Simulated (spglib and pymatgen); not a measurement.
A powder of Mg₁₃Ir₃ is trigonal.

Simulated powder pattern, Cu Kα, λ = 1.54184 Å (kinematic, ideal powder, no thermal factors, no anomalous dispersion; the 18 strongest lines at most, above 1 %, up to 2θ = 90°):

```
2θ (°)  I/Imax (%)
------  ----------
19.25           16
20.00          100
22.10           44
22.26           28
25.52           38
27.22         10.0
30.10           15
38.97           25
39.07           55
39.27           74
41.11           27
42.25           24
55.45           15
56.59           20
57.42          8.3
68.43           11
70.91           17
80.15          9.3
```

### Question
What lattice and cell parameters give these lines?

### Answer
Centring R, a = b = 15.975 Å, c = 8.408 Å, α = β = 90.00°, γ = 120.00°. Lines: 19.25° (3 0 -3 0), 20.00° (2 1 -3 1), 22.10° (0 1 -1 2), 22.26° (2 2 -4 0), 25.52° (1 3 -4 1), 27.22° (1 2 -3 2), 30.10° (3 2 -5 1), 38.97° (5 0 -5 2), 39.07° (6 0 -6 0), 39.27° (2 2 -4 3), 41.11° (4 3 -7 1), 42.25° (1 5 -6 2), 55.45° (2 7 -9 1), 56.59° (4 4 -8 3), 57.42° (5 1 -6 4), 68.43° (5 6 -11 2), 70.91° (2 8 -10 3)+(8 2 -10 3), 80.15° (0 6 -6 6)+(6 0 -6 6). The structure behind the pattern has space group R-3c, hexagonal axes (No. 167); the lines alone need not fix it.

The structure is the DFT-relaxed one (GGA, GGA+U or r2SCAN) of Materials Project entry mp-16860. Analysis: spglib and pymatgen, 0.01 Å.
